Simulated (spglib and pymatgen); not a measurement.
# CaZrN2 in R-3m

```cif
data_Ca3N6Zr3
_chemical_formula_sum 'Ca3 Zr3 N6'
_space_group_name_H-M_alt 'R-3m :H'
_space_group_IT_number 166
_space_group_name_Hall '-R 3 2"'
_cell_length_a 3.31418
_cell_length_b 3.31418
_cell_length_c 16.82008
_cell_angle_alpha 90.000
_cell_angle_beta 90.000
_cell_angle_gamma 120.000
loop_
_atom_site_label
_atom_site_type_symbol
_atom_site_symmetry_multiplicity
_atom_site_Wyckoff_symbol
_atom_site_fract_x
_atom_site_fract_y
_atom_site_fract_z
_atom_site_occupancy
Ca1 Ca 3 a 0.00000 0.00000 0.00000 1
Zr1 Zr 3 b 0.00000 0.00000 0.50000 1
N1 N 6 c 0.00000 0.00000 0.23812 1
```

Task: How many optical modes are there at Γ, of which symmetry, and which show in IR and Raman spectra?

Result: Point group -3m, 4 atoms in the primitive cell, 12 modes. Γ = A1g + Eg + 3A2u + 3Eu. Acoustic: A2u + Eu. IR active: 2A2u + 2Eu. Raman active: A1g + Eg. Silent: none. (Labels as in phonopy's character tables, standard setting.)

Task: Which tensor components does the point group allow?

Result: Point group: -3m
Centre of inversion: yes
Chiral (Sohncke) group: no
Spontaneous polarisation: forbidden
Dielectric tensor: 2 independent; non-zero ε11, ε22, ε33
Piezoelectric tensor: all zero
Elastic tensor: 6 independent; non-zero C11, C12, C13, C14, C22, C23, C24, C33, C44, C55, C56, C66

(Cartesian frame: a along x, b in the xy plane; Voigt indices.)

Structure: Materials Project mp-1029267, relaxed with DFT. Analysis: spglib and pymatgen, 0.01 Å.
